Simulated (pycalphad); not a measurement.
Phase fractions of Zr-3.472Sn (wt.%)

Computed with pycalphad from the COST 507 light-alloy database (1999), at 1 atm. The data set is of 1999 and partly superseded. Amounts are mole fractions of atoms.

```json
[
 {"T (K)": "1250", "BCC_A2": "1.000", "HCP_A3": "-", "SNZR4": "-"},
 {"T (K)": "1175", "BCC_A2": "-", "HCP_A3": "___", "SNZR4": "-"},
 {"T (K)": "1025", "BCC_A2": "-", "HCP_A3": "0.964", "SNZR4": "0.036"},
 {"T (K)": "950", "BCC_A2": "-", "HCP_A3": "___", "SNZR4": "___"},
 {"T (K)": "875", "BCC_A2": "-", "HCP_A3": "0.892", "SNZR4": "0.108"},
 {"T (K)": "800", "BCC_A2": "-", "HCP_A3": "0.877", "SNZR4": "0.123"},
 {"T (K)": "725", "BCC_A2": "-", "HCP_A3": "0.870", "SNZR4": "0.130"},
 {"T (K)": "650", "BCC_A2": "-", "HCP_A3": "0.867", "SNZR4": "0.133"},
 {"T (K)": "575", "BCC_A2": "-", "HCP_A3": "0.866", "SNZR4": "0.134"},
 {"T (K)": "500", "BCC_A2": "-", "HCP_A3": "0.866", "SNZR4": "0.134"}
]
```

Fill in the missing entries.


- 1175, HCP_A3: 1.000
- 950, HCP_A3: 0.919
- 950, SNZR4: 0.081

Database names, with the compositions (at.%) that they take in these runs: SNZR4: Zr 80 Sn 20. BCC_A2 is bcc; HCP_A3 is hcp.
